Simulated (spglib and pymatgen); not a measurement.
```yaml
crystal:
  lattice:
    - [4.21841, -4.31759, 0.00000]
    - [4.21841, 4.31759, 0.00000]
    - [-2.14750, 0.00000, 10.45690]
  atoms:
    - { symbol: Ce, position: [0.16379, 0.66639, 0.66357] }
    - { symbol: Ce, position: [0.83621, 0.33361, 0.33643] }
    - { symbol: Ce, position: [0.33361, 0.83621, 0.33643] }
    - { symbol: Ce, position: [0.66639, 0.16379, 0.66357] }
    - { symbol: Al, position: [0.19962, 0.19962, 0.80136] }
    - { symbol: Al, position: [0.80038, 0.80038, 0.19864] }
    - { symbol: Ge, position: [0.85283, 0.85283, 0.43778] }
    - { symbol: Ge, position: [0.14717, 0.14717, 0.56222] }
    - { symbol: Ge, position: [0.63856, 0.63856, 0.58446] }
    - { symbol: Ge, position: [0.36144, 0.36144, 0.41554] }
    - { symbol: Ge, position: [0.93499, 0.50577, 0.88393] }
    - { symbol: Ge, position: [0.06501, 0.49423, 0.11607] }
    - { symbol: Ge, position: [0.49423, 0.06501, 0.11607] }
    - { symbol: Ge, position: [0.50577, 0.93499, 0.88393] }
    - { symbol: Ge, position: [0.93274, 0.93274, 0.88394] }
    - { symbol: Ge, position: [0.06726, 0.06726, 0.11606] }
    - { symbol: Ge, position: [0.50817, 0.50817, 0.88363] }
    - { symbol: Ge, position: [0.49183, 0.49183, 0.11637] }
```

Q: Give the reciprocal lattice vectors (with 2π) and the volume of the Brillouin zone.

A: rows in 1/Å:
```
 0.7447  -0.7276   0.1529
 0.7447   0.7276   0.1529
 0.0000   0.0000   0.6009
```

Zone volume 0.6512 Å⁻³.

Q: How many irreducible k-points remain of a Γ-centred 8×8×6 mesh, with time reversal?

A: 114 of 384.

Structure: Materials Project mp-1105912, relaxed with DFT. By spglib and pymatgen, symprec 0.01 Å.
